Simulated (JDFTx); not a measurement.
An input for a modified build of JDFTx (Co(100), CANDLE, water, 1 M NaCl; bohr, hartree) and the course of its log:

```
lattice \
  4.6946188891 0.0000000000 0.0000000000 \
  0.0000000000 4.6946188891 0.0000000000 \
  0.0000000000 0.0000000000 49.1328792403
coords-type Lattice
ion Co 0.0000000000 0.0000000000 -0.1328778284 0
ion Co 0.5000000000 0.5000000000 -0.0675636540 0
ion Co 0.0000000000 0.0000000000 0.0000000000 0
ion Co 0.5000000000 0.5000000000 0.0675636540 0
ion Co 0.0000000000 0.0000000000 0.1328778284 0
ion-species pseudo/co_pbe_v1.2.upf
elec-cutoff 20 100
elec-ex-corr gga-PBE
coulomb-interaction Slab 001
coulomb-truncation-embed 0 0 0
kpoint-folding 10 10 1
elec-smearing Fermi 0.004
elec-n-bands 58
spintype z-spin
elec-initial-magnetization 8.5 no
initial-magnetic-moments Co 1.7 1.7 1.7 1.7 1.7
electronic-scf nIterations 100 energyDiffThreshold 1e-08 mixFraction 0.3
fluid LinearPCM
pcm-variant CANDLE
fluid-solvent H2O
fluid-cation Na+ 1
fluid-anion Cl- 1
fluid-minimize nIterations 400 knormThreshold 1e-11
wavefunction read vac.wfns
elec-initial-eigenvals vac.eigenvals
dump-name f0.$VAR
dump End State Ecomponents EigStats BandEigs Forces ElecDensity IonicPositions Fillings Kpoints Dtot FluidDebug BoundCharge FluidDensity
```

```
[one cycle in 5 is shown, and the last three; fluid-solver lines are left out]
	FillingsUpdate:  mu: -0.161305231  nElectrons: 85.000000  magneticMoment: [ Abs: 9.52264  Tot: +8.77232 ]
SCF: Cycle:  0   F: -743.432380073188142   dF: +3.875e-06   |Residual|: 2.887e-03   |deigs|: 1.336e-04
	FillingsUpdate:  mu: -0.159643060  nElectrons: 85.000000  magneticMoment: [ Abs: 9.52038  Tot: +8.77195 ]
SCF: Cycle:  5   F: -743.432405356968616   dF: -4.359e-06   |Residual|: 4.277e-04   |deigs|: 6.759e-04
	FillingsUpdate:  mu: -0.158221993  nElectrons: 85.000000  magneticMoment: [ Abs: 9.52126  Tot: +8.77196 ]
SCF: Cycle: 10   F: -743.432406710960549   dF: +3.444e-07   |Residual|: 4.475e-04   |deigs|: 1.707e-04
	FillingsUpdate:  mu: -0.158118034  nElectrons: 85.000000  magneticMoment: [ Abs: 9.52145  Tot: +8.77209 ]
SCF: Cycle: 15   F: -743.432407305538504   dF: -3.381e-07   |Residual|: 5.931e-05   |deigs|: 5.503e-05
	FillingsUpdate:  mu: -0.158161065  nElectrons: 85.000000  magneticMoment: [ Abs: 9.52147  Tot: +8.77219 ]
SCF: Cycle: 20   F: -743.432407248806612   dF: +4.324e-08   |Residual|: 1.041e-04   |deigs|: 1.531e-04
	FillingsUpdate:  mu: -0.158124784  nElectrons: 85.000000  magneticMoment: [ Abs: 9.52144  Tot: +8.77221 ]
SCF: Cycle: 25   F: -743.432407193096310   dF: -5.480e-09   |Residual|: 1.998e-04   |deigs|: 4.209e-05
	FillingsUpdate:  mu: -0.158133700  nElectrons: 85.000000  magneticMoment: [ Abs: 9.52146  Tot: +8.77222 ]
SCF: Cycle: 30   F: -743.432407308295637   dF: +6.467e-09   |Residual|: 1.010e-04   |deigs|: 2.406e-05
	FillingsUpdate:  mu: -0.158142669  nElectrons: 85.000000  magneticMoment: [ Abs: 9.52148  Tot: +8.77221 ]
SCF: Cycle: 35   F: -743.432407260954278   dF: +6.593e-08   |Residual|: 1.140e-04   |deigs|: 2.681e-05
	FillingsUpdate:  mu: -0.158158612  nElectrons: 85.000000  magneticMoment: [ Abs: 9.52149  Tot: +8.77221 ]
SCF: Cycle: 40   F: -743.432407273261219   dF: +2.058e-09   |Residual|: 1.083e-04   |deigs|: 3.430e-05
	FillingsUpdate:  mu: -0.158134802  nElectrons: 85.000000  magneticMoment: [ Abs: 9.52149  Tot: +8.77221 ]
SCF: Cycle: 45   F: -743.432407325404483   dF: -9.209e-08   |Residual|: 3.185e-05   |deigs|: 1.415e-05
	FillingsUpdate:  mu: -0.158135182  nElectrons: 85.000000  magneticMoment: [ Abs: 9.52149  Tot: +8.77221 ]
SCF: Cycle: 50   F: -743.432407325803752   dF: -2.083e-07   |Residual|: 2.900e-05   |deigs|: 2.405e-05
	FillingsUpdate:  mu: -0.158131184  nElectrons: 85.000000  magneticMoment: [ Abs: 9.52149  Tot: +8.77221 ]
SCF: Cycle: 55   F: -743.432407323795360   dF: -3.749e-08   |Residual|: 3.941e-05   |deigs|: 2.084e-05
	FillingsUpdate:  mu: -0.158118316  nElectrons: 85.000000  magneticMoment: [ Abs: 9.52149  Tot: +8.77221 ]
SCF: Cycle: 60   F: -743.432407320574839   dF: -4.891e-09   |Residual|: 6.491e-05   |deigs|: 2.843e-05
	FillingsUpdate:  mu: -0.158117344  nElectrons: 85.000000  magneticMoment: [ Abs: 9.52149  Tot: +8.77221 ]
SCF: Cycle: 65   F: -743.432407306570440   dF: +2.100e-08   |Residual|: 8.268e-05   |deigs|: 1.400e-05
	FillingsUpdate:  mu: -0.158111355  nElectrons: 85.000000  magneticMoment: [ Abs: 9.52149  Tot: +8.77221 ]
SCF: Cycle: 70   F: -743.432407306026676   dF: +2.062e-08   |Residual|: 7.029e-05   |deigs|: 1.305e-05
	FillingsUpdate:  mu: -0.158114938  nElectrons: 85.000000  magneticMoment: [ Abs: 9.52149  Tot: +8.77221 ]
SCF: Cycle: 75   F: -743.432407236761946   dF: +9.079e-08   |Residual|: 1.550e-04   |deigs|: 1.074e-05
	FillingsUpdate:  mu: -0.158112614  nElectrons: 85.000000  magneticMoment: [ Abs: 9.52149  Tot: +8.77221 ]
SCF: Cycle: 80   F: -743.432407186587625   dF: +1.378e-07   |Residual|: 1.903e-04   |deigs|: 1.665e-05
	FillingsUpdate:  mu: -0.158111566  nElectrons: 85.000000  magneticMoment: [ Abs: 9.52149  Tot: +8.77221 ]
SCF: Cycle: 85   F: -743.432407319299614   dF: +5.805e-09   |Residual|: 3.384e-05   |deigs|: 1.764e-05
	FillingsUpdate:  mu: -0.158114936  nElectrons: 85.000000  magneticMoment: [ Abs: 9.52149  Tot: +8.77221 ]
SCF: Cycle: 90   F: -743.432407308216625   dF: +1.878e-08   |Residual|: 6.078e-05   |deigs|: 1.520e-05
	FillingsUpdate:  mu: -0.158125590  nElectrons: 85.000000  magneticMoment: [ Abs: 9.52149  Tot: +8.77221 ]
SCF: Cycle: 95   F: -743.432407325110034   dF: -3.481e-08   |Residual|: 5.408e-05   |deigs|: 2.969e-05
	FillingsUpdate:  mu: -0.158149860  nElectrons: 85.000000  magneticMoment: [ Abs: 9.52149  Tot: +8.77221 ]
SCF: Cycle: 97   F: -743.432407254287568   dF: +3.517e-08   |Residual|: 1.246e-04   |deigs|: 3.051e-05
	FillingsUpdate:  mu: -0.158129698  nElectrons: 85.000000  magneticMoment: [ Abs: 9.52149  Tot: +8.77221 ]
SCF: Cycle: 98   F: -743.432407321819142   dF: -6.753e-08   |Residual|: 5.876e-05   |deigs|: 2.092e-05
	FillingsUpdate:  mu: -0.158111228  nElectrons: 85.000000  magneticMoment: [ Abs: 9.52149  Tot: +8.77221 ]
SCF: Cycle: 99   F: -743.432407127385432   dF: +1.944e-07   |Residual|: 2.294e-04   |deigs|: 1.903e-05
SCF: None of the convergence criteria satisfied after 100 iterations.
IonicMinimize: Iter:   0  F: -743.432407127385432  |grad|_K:  0.000e+00
IonicMinimize: Converged (|grad|_K<1.000000e-04).
```

This run gave no converged result. The loop ran out of cycles short of its threshold. It has stalled and not diverged: the last ten energies span 2e-07 Ha, so the total is near its end, but levels, forces and charges aren't shown converged.
